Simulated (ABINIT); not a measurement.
# BAs (F-43m): G0W0 in ABINIT against the bands in the screening

How does the gap of BAs (F-43m) converge in the bands in the screening?

Calculated with ABINIT 10.8.3; PBE and many-body steps on it, plane waves.

## Step 1: Set-up

The structure is cubic, space group F-43m (No. 216). The conventional cell has a = 4.777 Å, b = 4.777 Å, c = 4.777 Å, α = 90.00°, β = 90.00°, γ = 90.00°. B has 4 As at 2.07 Å nearest. Nearest to As lie 4 B at 2.07 Å. Farther neighbours are not listed.

The cell and positions come from the Crystallography Open Database and are kept as given unless a step says otherwise.

## Step 2: Screening, 6×6×6 mesh, 17 bands, screening to 195.9 eV

This step: ABINIT 10.8.3; RPA screening on PBE, plane waves, norm-conserving pseudopotentials.

The RPA dielectric matrix is built and inverted for each q.

File run.abi:

```
acell 3*1.0 Angstrom
rprim 
  -0.000000000000 2.388500000000 2.388500000000
  2.388500000000 -0.000000000000 2.388500000000
  2.388500000000 2.388500000000 -0.000000000000
ntypat 2
znucl 5 33
natom 2
typat 1 2
xred 
  0.000000000000 0.000000000000 0.000000000000
  0.250000000000 0.250000000000 0.250000000000
pp_dirpath "pseudos"
pseudos "B.upf, As.upf"
ecut 38
ngkpt 6 6 6
nshiftk 1
shiftk 0 0 0
kptopt 1
chksymbreak 0
istwfk *1
occopt 1
irdwfk 1
optdriver 3
nband 17
ecuteps 7.2
inclvkb 2
awtr 1
symchi 1
indata_prefix "in"
outdata_prefix "out"
tmpdata_prefix "tmp"
```

Run with:

```
$ OMP_NUM_THREADS=1 mpirun -n 8 abinit run.abi > log
```

The log of the run:

```text
.Version 10.8.3 of ABINIT. v10.8.2 released Aug 2026.

 Symmetries : space group F-4 3 m (#216); Bravais cF (face-center cubic)
[... echo of the input left out ...]
== DATASET  1 ==================================================================
-   mpi_nproc: 8, omp_nthreads: 1 (-1 if OMP is not activated)

--- !DatasetInfo
iteration_state: {dtset: 1, }
dimensions: {natom: 2, nkpt: 16, mband: 17, nsppol: 1, nspinor: 1, nspden: 1, mpw: 2085, }
cutoff_energies: {ecut:  38.0, pawecutdg:  -1.0, }
electrons: {nelect:   1.80000000E+01, charge:   0.00000000E+00, occopt:   1.00000000E+00, tsmear:   1.00000000E-02, }

 SCREENING: Calculation of the susceptibility and dielectric matrices

 Based on a program developped by R.W. Godby, V. Olevano, G. Onida, and L. Reining.
 Incorporated in ABINIT by V. Olevano, G.-M. Rignanese, and M. Torrent.
.Using double precision arithmetic ; gwpc =  8

[... cell and pseudopotentials left out ...]
--------------------------------------------------------------------------------

 ==== K-mesh for the wavefunctions ====
 Number of points in the irreducible wedge :    16
[... list of points left out ...]
 Together with 24 symmetry operations and time-reversal symmetry
 yields   216 points in the full Brillouin Zone.

 ==== Q-mesh for the screening function ====
 Number of points in the irreducible wedge :    16
[... list of points left out ...]
 Together with 24 symmetry operations and time-reversal symmetry
 yields   216 points in the full Brillouin Zone.

 setmesh: FFT mesh size selected  =    25x   25x   25
          total number of points  =        15625

 vcoul_init : cutoff-mode = AUXILIARY_FUNCTION
 q-points for optical limit:   1
     1)      0.000010    0.000020    0.000030

- screening: taking advantage of time-reversal symmetry
- Maximum band index for partially occupied states nbvw = 9
- Remaining bands to be divided among processors   nbcw = 8
- Number of bands treated by each node ~1

 Number of electrons calculated from density =   18.0000; Expected =   18.0000
 average of density, n =  0.097875
 r_s =    1.3461
 omega_plasma =   30.1780 [eV]

 calculating chi0 at frequencies [eV] :
  1    0.000000E+00    0.000000E+00
  2    0.000000E+00    3.017802E+01

--------------------------------------------------------------------------------
  q-point number  1        q = ( 0.000000, 0.000000, 0.000000) [r.l.u.]
--------------------------------------------------------------------------------
[... chi0 elements left out ...]
 For q-point:  0.000010 0.000020 0.000030
  dielectric constant =  10.3403
  dielectric constant without local fields =  11.4026

  Average fulfillment of the sum rule on Im[epsilon] for q-point    1 :     12.74  [%]
[... wings left out ...]
  q-point number  2        q = ( 0.166667, 0.000000, 0.000000) [r.l.u.]
--------------------------------------------------------------------------------
[... chi0 elements left out ...]
  Average fulfillment of the sum rule on Im[epsilon] for q-point    2 :     41.84  [%]

 [... 14 further q-points ...]
```

It took 5.1 s on 8 MPI ranks of AMD EPYC 7B13 (Zen 3), shared host; peak memory 1 GiB.

This step gave:

| Quantity | Value |
| --- | --- |
| ε∞ with local fields, on this mesh, along the program's q direction | 10.34 |
| the same without local fields | 11.40 |
| plasma frequency | 30.18 eV |
| plane waves in the screening matrix | 169 |

Local fields lower ε∞ by 9 %.

## Step 3: 17 bands

This step: G0W0 on PBE, plane waves, norm-conserving pseudopotentials.

run.abi, as its differences from that of step 2:

```diff
@@ -23,8 +23,17 @@
 irdwfk 1
-optdriver 3
-nband 17
+optdriver 4
+nband 70
+gwcalctyp 0
+ecutsigx 38
+symsigma 1
+nkptgw 2
+kptgw 
+  0.0000000000 0.0000000000 0.0000000000
+  0.3333333333 0.3333333333 0.0000000000
+bdgw 
+  7 12
+  8 11
 ecuteps 7.2
-inclvkb 2
-awtr 1
-symchi 1
+irdscr 1
+ppmodel 1
 indata_prefix "in"
```

The log of the run:

```text
.Version 10.8.3 of ABINIT. v10.8.2 released Aug 2026.

 Symmetries : space group F-4 3 m (#216); Bravais cF (face-center cubic)
[... echo of the input left out ...]
== DATASET  1 ==================================================================
-   mpi_nproc: 8, omp_nthreads: 1 (-1 if OMP is not activated)

--- !DatasetInfo
iteration_state: {dtset: 1, }
dimensions: {natom: 2, nkpt: 16, mband: 70, nsppol: 1, nspinor: 1, nspden: 1, mpw: 2085, }
cutoff_energies: {ecut:  38.0, pawecutdg:  -1.0, }
electrons: {nelect:   1.80000000E+01, charge:   0.00000000E+00, occopt:   1.00000000E+00, tsmear:   1.00000000E-02, }

 SIGMA: Calculation of the GW corrections

 Based on a program developped by R.W. Godby, V. Olevano, G. Onida, and L. Reining.
 Incorporated in ABINIT by V. Olevano, G.-M. Rignanese, and M. Torrent.
.Using double precision arithmetic ; gwpc =  8

[... cell and pseudopotentials left out ...]
--------------------------------------------------------------------------------

 ==== K-mesh for the wavefunctions ====
 Number of points in the irreducible wedge :    16
[... list of points left out ...]
 Together with 24 symmetry operations and time-reversal symmetry
 yields   216 points in the full Brillouin Zone.

 ==== Q-mesh for screening function ====
 Number of points in the irreducible wedge :    16
[... list of points left out ...]
 Together with 24 symmetry operations and time-reversal symmetry
 yields   216 points in the full Brillouin Zone.

 vcoul_init : cutoff-mode = AUXILIARY_FUNCTION
 q-points for optical limit:   1
     1)      0.000010    0.000020    0.000030
 setmesh: FFT mesh size selected  =    36x   36x   36
          total number of points  =        46656

 Number of electrons calculated from density =   18.0000; Expected =   18.0000
 average of density, n =  0.097875
 r_s =    1.3461
 omega_plasma =   30.1780 [eV]

 === KS Band Gaps ===
  >>>> For spin  1
   Minimum direct gap =   3.2922 [eV], located at k-point      :   0.0000  0.0000  0.0000
   Fundamental gap    =   1.2941 [eV], Top of valence bands at :   0.0000  0.0000  0.0000
                                       Bottom of conduction at :   0.3333  0.3333  0.0000
 SIGMA fundamental parameters:
 PLASMON POLE MODEL  1
 number of plane-waves for SigmaX                 2085
 number of plane-waves for SigmaC and W            169
 number of plane-waves for wavefunctions          2085
 number of bands                                    70
 number of independent spin polarizations            1
 number of spinorial components                      1
 number of k-points in IBZ                          16
 number of q-points in IBZ                          16
 number of symmetry operations                      24
 number of k-points in BZ                          216
 number of q-points in BZ                          216
 number of frequencies for dSigma/dE                 9
 frequency step for dSigma/dE [eV]                0.25
 number of omega for Sigma on real axis              0
 max omega for Sigma on real axis  [eV]           0.00
 zcut for avoiding poles [eV]                     0.10

 EPSILON^-1 parameters (SCR file):
 dimension of the eps^-1 matrix on file            169
 dimension of the eps^-1 matrix used               169
 number of plane-waves for wavefunctions          2085
 number of bands                                    17
 number of q-points in IBZ                          16
 number of frequencies                               2
 number of real frequencies                          1
 number of imag frequencies                          1

 matrix elements of self-energy operator (all in [eV])

 Perturbative Calculation

--- !SelfEnergy_ee
iteration_state: {dtset: 1, }
kpoint     : [   0.000,    0.000,    0.000, ]
spin       : 1
KS_gap     :    3.292
QP_gap     :    4.139
Delta_QP_KS:    0.847
data: !SigmaeeData |
     Band     E0 <VxcDFT>   SigX SigC(E0)      Z dSigC/dE  Sig(E)    E-E0       E
        7   6.564 -13.701 -15.543   1.421   0.804  -0.244 -14.039  -0.338   6.227
        8   6.564 -13.701 -15.543   1.421   0.804  -0.244 -14.039  -0.338   6.227
        9   6.564 -13.701 -15.543   1.421   0.804  -0.244 -14.039  -0.338   6.227
       10   9.857 -12.550  -8.416  -3.502   0.806  -0.241 -12.041   0.509  10.366
       11   9.857 -12.550  -8.416  -3.502   0.806  -0.241 -12.041   0.509  10.366
       12   9.857 -12.550  -8.416  -3.502   0.806  -0.241 -12.041   0.509  10.366

--- !SelfEnergy_ee
iteration_state: {dtset: 1, }
kpoint     : [   0.333,    0.333,    0.000, ]
spin       : 1
KS_gap     :    4.745
QP_gap     :    5.918
Delta_QP_KS:    1.173
data: !SigmaeeData |
     Band     E0 <VxcDFT>   SigX SigC(E0)      Z dSigC/dE  Sig(E)    E-E0       E
        8   3.114 -12.780 -16.164   2.625   0.789  -0.268 -13.379  -0.599   2.515
        9   3.114 -12.780 -16.164   2.625   0.789  -0.268 -13.379  -0.599   2.515
       10   7.859 -11.353  -7.290  -3.358   0.814  -0.228 -10.779   0.574   8.433
       11   9.721 -10.888  -6.139  -3.968   0.813  -0.230 -10.253   0.635  10.356

== END DATASET(S) ==============================================================
================================================================================

 -outvars: echo values of variables after computation  --------
           etotal      0.0000000000E+00
            nband          70
             nkpt          16
          spgroup         216
 [... the other variables as echoed above ...]

 Calculation completed.
```

Elapsed: 6.8 s, on 8 MPI ranks; peak memory 1.2 GiB.

This step gave:

- G0W0 gap on the points computed: 2.206 eV
- starting gap on the mesh: 1.294 eV
- k of the valence top: 0, 0, 0
- k of the conduction bottom: 0.3333, 0.3333, 0
- Z at the valence top: 0.804
- Z at the conduction bottom: 0.814
- least direct G0W0 gap on the computed points: 4.139 eV

## Step 4: Screening, 6×6×6 mesh, 23 bands, screening to 195.9 eV

This step: RPA screening on PBE, plane waves, norm-conserving pseudopotentials.

run.abi, as its differences from that of step 3:

```diff
@@ -23,17 +23,8 @@
 irdwfk 1
-optdriver 4
-nband 70
-gwcalctyp 0
-ecutsigx 38
-symsigma 1
-nkptgw 2
-kptgw 
-  0.0000000000 0.0000000000 0.0000000000
-  0.3333333333 0.3333333333 0.0000000000
-bdgw 
-  7 12
-  8 11
+optdriver 3
+nband 23
 ecuteps 7.2
-irdscr 1
-ppmodel 1
+inclvkb 2
+awtr 1
+symchi 1
 indata_prefix "in"
```

The log of the run:

```text
.Version 10.8.3 of ABINIT. v10.8.2 released Aug 2026.

 Symmetries : space group F-4 3 m (#216); Bravais cF (face-center cubic)
[... echo of the input left out ...]
== DATASET  1 ==================================================================
-   mpi_nproc: 8, omp_nthreads: 1 (-1 if OMP is not activated)

--- !DatasetInfo
iteration_state: {dtset: 1, }
dimensions: {natom: 2, nkpt: 16, mband: 23, nsppol: 1, nspinor: 1, nspden: 1, mpw: 2085, }
cutoff_energies: {ecut:  38.0, pawecutdg:  -1.0, }
electrons: {nelect:   1.80000000E+01, charge:   0.00000000E+00, occopt:   1.00000000E+00, tsmear:   1.00000000E-02, }

 SCREENING: Calculation of the susceptibility and dielectric matrices

 Based on a program developped by R.W. Godby, V. Olevano, G. Onida, and L. Reining.
 Incorporated in ABINIT by V. Olevano, G.-M. Rignanese, and M. Torrent.
.Using double precision arithmetic ; gwpc =  8

[... cell and pseudopotentials left out ...]
--------------------------------------------------------------------------------

 ==== K-mesh for the wavefunctions ====
 Number of points in the irreducible wedge :    16
[... list of points left out ...]
 Together with 24 symmetry operations and time-reversal symmetry
 yields   216 points in the full Brillouin Zone.

 ==== Q-mesh for the screening function ====
 Number of points in the irreducible wedge :    16
[... list of points left out ...]
 Together with 24 symmetry operations and time-reversal symmetry
 yields   216 points in the full Brillouin Zone.

 setmesh: FFT mesh size selected  =    25x   25x   25
          total number of points  =        15625

 vcoul_init : cutoff-mode = AUXILIARY_FUNCTION
 q-points for optical limit:   1
     1)      0.000010    0.000020    0.000030

- screening: taking advantage of time-reversal symmetry
- Maximum band index for partially occupied states nbvw = 9
- Remaining bands to be divided among processors   nbcw = 14
- Number of bands treated by each node ~1

 Number of electrons calculated from density =   18.0000; Expected =   18.0000
 average of density, n =  0.097875
 r_s =    1.3461
 omega_plasma =   30.1780 [eV]

 calculating chi0 at frequencies [eV] :
  1    0.000000E+00    0.000000E+00
  2    0.000000E+00    3.017802E+01

--------------------------------------------------------------------------------
  q-point number  1        q = ( 0.000000, 0.000000, 0.000000) [r.l.u.]
--------------------------------------------------------------------------------
[... chi0 elements left out ...]
 For q-point:  0.000010 0.000020 0.000030
  dielectric constant =  10.3724
  dielectric constant without local fields =  11.4284

  Average fulfillment of the sum rule on Im[epsilon] for q-point    1 :     22.29  [%]
[... wings left out ...]
  q-point number  2        q = ( 0.166667, 0.000000, 0.000000) [r.l.u.]
--------------------------------------------------------------------------------
[... chi0 elements left out ...]
  Average fulfillment of the sum rule on Im[epsilon] for q-point    2 :     46.49  [%]

 [... 14 further q-points ...]
```

Run time: 7.1 s. Hardware: 8 MPI ranks; peak memory 1 GiB; 55 s of CPU time.

This step gave:

| Property | Result |
| --- | --- |
| ε∞ with local fields, on this mesh, along the program's q direction | 10.37 |
| the same without local fields | 11.43 |
| plasma frequency | 30.18 eV |
| plane waves in the screening matrix | 169 |

## Step 5: 23 bands

The self-energy is evaluated for the states that the input lists, and the levels follow from it, in one-shot runs by the linearised quasiparticle equation.

This step: G0W0 on PBE, plane waves, norm-conserving pseudopotentials.

run.abi, as its differences from that of step 4:

```diff
@@ -23,8 +23,17 @@
 irdwfk 1
-optdriver 3
-nband 23
+optdriver 4
+nband 70
+gwcalctyp 0
+ecutsigx 38
+symsigma 1
+nkptgw 2
+kptgw 
+  0.0000000000 0.0000000000 0.0000000000
+  0.3333333333 0.3333333333 0.0000000000
+bdgw 
+  7 12
+  8 11
 ecuteps 7.2
-inclvkb 2
-awtr 1
-symchi 1
+irdscr 1
+ppmodel 1
 indata_prefix "in"
```

The log of the run:

```text
.Version 10.8.3 of ABINIT. v10.8.2 released Aug 2026.

 Symmetries : space group F-4 3 m (#216); Bravais cF (face-center cubic)
[... echo of the input left out ...]
== DATASET  1 ==================================================================
-   mpi_nproc: 8, omp_nthreads: 1 (-1 if OMP is not activated)

--- !DatasetInfo
iteration_state: {dtset: 1, }
dimensions: {natom: 2, nkpt: 16, mband: 70, nsppol: 1, nspinor: 1, nspden: 1, mpw: 2085, }
cutoff_energies: {ecut:  38.0, pawecutdg:  -1.0, }
electrons: {nelect:   1.80000000E+01, charge:   0.00000000E+00, occopt:   1.00000000E+00, tsmear:   1.00000000E-02, }

 SIGMA: Calculation of the GW corrections

 Based on a program developped by R.W. Godby, V. Olevano, G. Onida, and L. Reining.
 Incorporated in ABINIT by V. Olevano, G.-M. Rignanese, and M. Torrent.
.Using double precision arithmetic ; gwpc =  8

[... cell and pseudopotentials left out ...]
--------------------------------------------------------------------------------

 ==== K-mesh for the wavefunctions ====
 Number of points in the irreducible wedge :    16
[... list of points left out ...]
 Together with 24 symmetry operations and time-reversal symmetry
 yields   216 points in the full Brillouin Zone.

 ==== Q-mesh for screening function ====
 Number of points in the irreducible wedge :    16
[... list of points left out ...]
 Together with 24 symmetry operations and time-reversal symmetry
 yields   216 points in the full Brillouin Zone.

 vcoul_init : cutoff-mode = AUXILIARY_FUNCTION
 q-points for optical limit:   1
     1)      0.000010    0.000020    0.000030
 setmesh: FFT mesh size selected  =    36x   36x   36
          total number of points  =        46656

 Number of electrons calculated from density =   18.0000; Expected =   18.0000
[...]
number of omega for Sigma on real axis              0
 max omega for Sigma on real axis  [eV]           0.00
 zcut for avoiding poles [eV]                     0.10

 EPSILON^-1 parameters (SCR file):
 dimension of the eps^-1 matrix on file            169
 dimension of the eps^-1 matrix used               169
 number of plane-waves for wavefunctions          2085
 number of bands                                    23
 number of q-points in IBZ                          16
 number of frequencies                               2
 number of real frequencies                          1
 number of imag frequencies                          1

 matrix elements of self-energy operator (all in [eV])

 Perturbative Calculation

--- !SelfEnergy_ee
iteration_state: {dtset: 1, }
kpoint     : [   0.000,    0.000,    0.000, ]
spin       : 1
KS_gap     :    3.292
QP_gap     :    4.097
Delta_QP_KS:    0.805
data: !SigmaeeData |
     Band     E0 <VxcDFT>   SigX SigC(E0)      Z dSigC/dE  Sig(E)    E-E0       E
        7   6.564 -13.701 -15.543   1.280   0.804  -0.243 -14.153  -0.452   6.113
        8   6.564 -13.701 -15.543   1.280   0.804  -0.243 -14.153  -0.452   6.113
        9   6.564 -13.701 -15.543   1.280   0.804  -0.243 -14.153  -0.452   6.113
[...]
--- !SelfEnergy_ee
iteration_state: {dtset: 1, }
kpoint     : [   0.333,    0.333,    0.000, ]
spin       : 1
KS_gap     :    4.745
QP_gap     :    5.868
Delta_QP_KS:    1.123
data: !SigmaeeData |
     Band     E0 <VxcDFT>   SigX SigC(E0)      Z dSigC/dE  Sig(E)    E-E0       E
[...]
10   7.859 -11.353  -7.290  -3.559   0.814  -0.228 -10.943   0.411   8.269
       11   9.721 -10.888  -6.139  -4.180   0.813  -0.230 -10.425   0.463  10.184

== END DATASET(S) ==============================================================
================================================================================

 -outvars: echo values of variables after computation  --------
           etotal      0.0000000000E+00
            nband          70
             nkpt          16
          spgroup         216
 [... the other variables as echoed above ...]

 Calculation completed.
```

Wall time 6.6 s (8 MPI ranks); peak memory 1.2 GiB; 51 s of CPU time.

Numbers from this step:

```
G0W0 gap on the points computed              : 2.156 eV
starting gap on the mesh                     : 1.294 eV
k of the valence top                         : 0, 0, 0
k of the conduction bottom                   : 0.3333, 0.3333, 0
Z at the valence top                         : 0.804
Z at the conduction bottom                   : 0.814
least direct G0W0 gap on the computed points : 4.097 eV
```

The gap on the mesh goes from 1.29 eV to 2.16 eV, a correction of +0.86 eV.

[end of part 1 of 2]

[Paths, hosts, dates, memory and timing lines, banners, echoed tables and standing remarks are left out of the program output.]

[Logs are printed without paths, hosts, clocks, repeated set-up lines and the standing remarks that a program may print on its own settings, such as how far it seeks lower states.]

[Runs of the session that timed out or met a known fault of the program may be left out.]

[Hosts, paths, dates, database ids (printed as entryN), source tags and the programs' standing remarks are cut or masked in the printed files.]

[G0W0 gaps are taken among the corrected bands and points alone; a level outside them can change the order at an edge.]

[Where the unnamed code stands beside ABINIT at settings called matched, ABINIT's density can come from a denser mesh and the files from another edition; pairs whose starting gaps differed by over 0.03 eV were left out, so agreement reads better than it is.]
